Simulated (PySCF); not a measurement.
Gas-phase reaction: 2 H2BNH2 + 2 H2 → B2H6 + 2 NH3

Method: PySCF energies (xtb for GFN2) plus ideal-gas RRHO corrections (1 bar). † marks an energy on the PBE0/def2-TZVP geometry and frequencies; other levels use their own. MP2 and CCSD(T) freeze the core. 6-31G* has spherical d functions here. All species are closed-shell singlets. B3LYP is the form with VWN-RPA correlation. H2BNH2: computed as isolated molecules; such fragments, hydroxides, amides, oligomers or adducts are transient or little studied in the gas. MP2 isn't extrapolated to the basis-set limit; its ΔH°(298 K) is 152.1 kJ in def2-SVP and 117.8 kJ in def2-TZVPP. CCSD(T) isn't extrapolated to the basis-set limit; its ΔH°(298 K) is 149.9 kJ in def2-SVP and 116.2 kJ in def2-TZVPP. The harmonic model lacks anharmonicity and excited electronic states, which grow with temperature; levels with a mode under 35 cm⁻¹ are left out.

```
level                ΔE electronic, kJ  ΔH°(298 K), kJ  ΔS°(298 K), J/K  ΔG°(800 K), kJ
-------------------  -----------------  --------------  ---------------  --------------
B3LYP/6-31G*                       121             156             -101             244
B3LYP/def2-TZVP†                   106             140             -100             227
CCSD(T)/def2-TZVPP†                 83             116             -100             203
GFN2-xTB                            95             129             -101             217
HF/6-31G*                          135             175             -101             264
M06-2X/def2-TZVP†                  102             135             -100             222
MP2/def2-SVP†                      119             152             -100             239
PBE0/def2-SVP†                      91             125             -100             212
LDA/def2-TZVP†                      47              81             -100             168
```
ΔH° is lowest at LDA/def2-TZVP† and highest at HF/6-31G*. No reference value is set beside these.
